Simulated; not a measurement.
Process, species as SMILES: C[Si](N)(N)N -> C[Si]([NH])(N)N + H atom (the H-N bond at the site shown breaks; other sites are not compared here)
Geometries: B3LYP-D3(BJ)/def2-TZVP minima from the program, one conformer each, not searched for the lowest.

Quantity: bond dissociation energy (electronic energy difference), in kcal/mol. Valence correlation only, unless marked. UHF or UKS for open shells. Spin-orbit coupling is left out. Non-relativistic. Basis-set limits of correlation are two-point, X^-3; Hartree-Fock from the larger set. The bracket is a focal-point correction in the basis named.

Level to compare with: RI-MP2/CBS(cc-pV(T+d)Z,cc-pV(Q+d)Z)+[CCSD(T)-MP2]/cc-pV(T+d)Z, 119.8 kcal/mol. It is a level with limits of its own, and the differences hold the functionals' basis error too.

Rank these functionals by how close they come to RI-MP2/CBS(cc-pV(T+d)Z,cc-pV(Q+d)Z)+[CCSD(T)-MP2]/cc-pV(T+d)Z, closest first: B3LYP/def2-TZVPD; revPBE/def2-TZVPD; wB97X-V/def2-TZVPD.

wB97X-V/def2-TZVPD (range-separated hybrid with VV10, 116.5 kcal/mol, difference -3.3), B3LYP/def2-TZVPD (global hybrid, 114.4 kcal/mol, difference -5.4), revPBE/def2-TZVPD (GGA, 110.4 kcal/mol, difference -9.4)
